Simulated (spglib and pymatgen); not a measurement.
**CsReO4: a form to analyse**

The cell below is in an arbitrary setting: basis, origin, orientation and order of atoms are not standard.

```yaml
crystal:
  lattice:
    - [10.76483, -8.71931, 7.77717]
    - [-9.42832, -5.44329, -4.79668]
    - [-1.92229, -7.93422, -1.75241]
  atoms:
    - { symbol: Cs, position: [0.64165, 0.25975, 0.28089] }
    - { symbol: Cs, position: [0.64165, 0.75975, 0.53089] }
    - { symbol: O, position: [0.01895, 0.87923, 0.85167] }
    - { symbol: O, position: [0.74871, 0.60899, 0.49921] }
    - { symbol: O, position: [0.26435, 0.14027, 0.96011] }
    - { symbol: O, position: [0.01895, 0.37923, 0.34385] }
    - { symbol: O, position: [0.26435, 0.64027, 0.46793] }
    - { symbol: O, position: [0.74871, 0.10899, 0.50703] }
    - { symbol: O, position: [0.53459, 0.41051, 0.31257] }
    - { symbol: O, position: [0.53459, 0.91051, 0.30475] }
    - { symbol: Re, position: [0.64165, 0.25975, 0.78089] }
    - { symbol: Re, position: [0.64165, 0.75975, 0.03089] }
```

Q: Reduce this cell to its standard setting and name the space group.

A: Tetragonal, point group 4/mmm, Pearson symbol tI24; the primitive cell holds 12 atoms. Sites, in one of the equivalent choices of origin:

Space group I4₁/amd, origin choice 1 (No. 141); a = b = 5.9041 Å, c = 14.7490 Å, α = β = γ = 90.00°

| atom | site | symmetry | x | y | z |
|---|---|---|---|---|---|
| Cs | 4a | -4m2 | 0.0000 | 0.0000 | 0.0000 |
| Re | 4b | -4m2 | 0.0000 | 0.0000 | 0.5000 |
| O | 16h | .m. | 0.2578 | 0.0000 | 0.1824 |

Structure: Materials Project mp-505130, relaxed with DFT. By spglib and pymatgen, symprec 0.01 Å.
